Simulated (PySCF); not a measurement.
Gas-phase reaction: 3 GaF + 2 NF₃ → 3 GaF₃ + N₂

Computed with PySCF (xtb for GFN2) and rigid-rotor harmonic-oscillator thermochemistry at 1 bar. † marks an energy on the PBE0/def2-TZVP geometry and frequencies; other levels use their own. 6-31G* has spherical d functions here. All species are closed-shell singlets. B3LYP is the form with VWN-RPA correlation. Ga: all electrons, no relativistic terms. The harmonic model lacks anharmonicity and excited electronic states, which grow with temperature; levels with a mode under 35 cm⁻¹ are left out.

ΔH° and ΔS° at 298 K: B3LYP/6-31G* -1463 kJ, -135 J/K; BLYP/def2-TZVP† -1461 kJ, -134 J/K; GFN2-xTB -956 kJ, -95 J/K; PBE0/def2-SVP† -1568 kJ, -134 J/K; PBE0/def2-TZVP -1573 kJ, -134 J/K.

### Question
With the heat capacities included, give log10 K (1 bar) at 800, 1000, 1600, 2000, 2500 K from B3LYP/6-31G*, BLYP/def2-TZVP†, GFN2-xTB, PBE0/def2-SVP†, PBE0/def2-TZVP.

### Answer
```json
[
 {"T (K)": "800", "B3LYP/6-31G*": "88.8", "BLYP/def2-TZVP†": "88.7", "GFN2-xTB": "57.9", "PBE0/def2-SVP†": "95.7", "PBE0/def2-TZVP": "96.1"},
 {"T (K)": "1000", "B3LYP/6-31G*": "69.8", "BLYP/def2-TZVP†": "69.8", "GFN2-xTB": "45.5", "PBE0/def2-SVP†": "75.4", "PBE0/def2-TZVP": "75.6"},
 {"T (K)": "1600", "B3LYP/6-31G*": "41.3", "BLYP/def2-TZVP†": "41.4", "GFN2-xTB": "27.1", "PBE0/def2-SVP†": "44.9", "PBE0/def2-TZVP": "45.1"},
 {"T (K)": "2000", "B3LYP/6-31G*": "31.9", "BLYP/def2-TZVP†": "31.9", "GFN2-xTB": "20.9", "PBE0/def2-SVP†": "34.8", "PBE0/def2-TZVP": "34.9"},
 {"T (K)": "2500", "B3LYP/6-31G*": "24.3", "BLYP/def2-TZVP†": "24.4", "GFN2-xTB": "16.1", "PBE0/def2-SVP†": "26.7", "PBE0/def2-TZVP": "26.8"}
]
```
